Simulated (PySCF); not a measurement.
Gas-phase reaction: Ge₂H₆ + 4 GeF₃ → 3 GeF₂ + 3 GeH₂F₂

Method: PySCF energies plus ideal-gas RRHO corrections (1 bar). † marks an energy on the PBE0/def2-TZVP geometry and frequencies; other levels use their own. CCSD(T) freezes the core. Open shells (unrestricted): GeF₃ (multiplicity 2); the rest are closed-shell singlets. B3LYP is the form with VWN-RPA correlation. Ge: all electrons, no relativistic terms. GeF₃, GeH₂F₂: computed as isolated molecules; such fragments, hydroxides, amides, oligomers or adducts are transient or little studied in the gas. CCSD(T) isn't extrapolated to the basis-set limit.

```json
[
 {"level": "B3LYP/def2-TZVP†", "ΔH°(298 K), kJ": "-450"},
 {"level": "BLYP/def2-TZVP†", "ΔH°(298 K), kJ": "-462"},
 {"level": "CCSD(T)/def2-SVP†", "ΔH°(298 K), kJ": "-416"},
 {"level": "HF/def2-TZVP†", "ΔH°(298 K), kJ": "?"},
 {"level": "PBE/def2-SVP", "ΔH°(298 K), kJ": "-388"},
 {"level": "LDA/def2-TZVP†", "ΔH°(298 K), kJ": "?"},
 {"level": "ωB97M-V/def2-TZVP†", "ΔH°(298 K), kJ": "?"}
]
```

Q: What belongs in the gaps?

A: 
- HF/def2-TZVP†, ΔH°(298 K), kJ: -315
- LDA/def2-TZVP†, ΔH°(298 K), kJ: -388
- ωB97M-V/def2-TZVP†, ΔH°(298 K), kJ: -438
